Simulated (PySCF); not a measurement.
C₃H₁₀N₂Si, SMILES C(N)/C=N/C[SiH3]. Coordinates come from a B3LYP-D3(BJ)/def2-SVP optimisation. The structure was generated by enumeration; whether it is a known compound was not checked. The values are those of a single conformer.

Computed equilibrium geometry at B3LYP-D3(BJ)/def2-SVP (PySCF confirms it by a frequency run) as Cartesian coordinates in Å (one conformer of several):
```xyz
16

N      3.1698     0.7916    -0.9606
C      2.2320     0.5645     0.1337
C      0.8415     0.3687    -0.4041
N      0.0912    -0.5794    -0.0199
C     -1.2531    -0.6682    -0.5364
Si    -2.4976    -0.2939     0.8566
H      3.3278    -0.0761    -1.4739
H      4.0771     1.0841    -0.6005
H      2.4598    -0.2881     0.8042
H      2.2213     1.4743     0.7630
H      0.5265     1.1075    -1.1725
H     -1.4497     0.0075    -1.3971
H     -1.4504    -1.7024    -0.8708
H     -3.8873    -0.4061     0.3198
H     -2.3281    -1.2555     1.9814
H     -2.2794     1.0938     1.3580
```
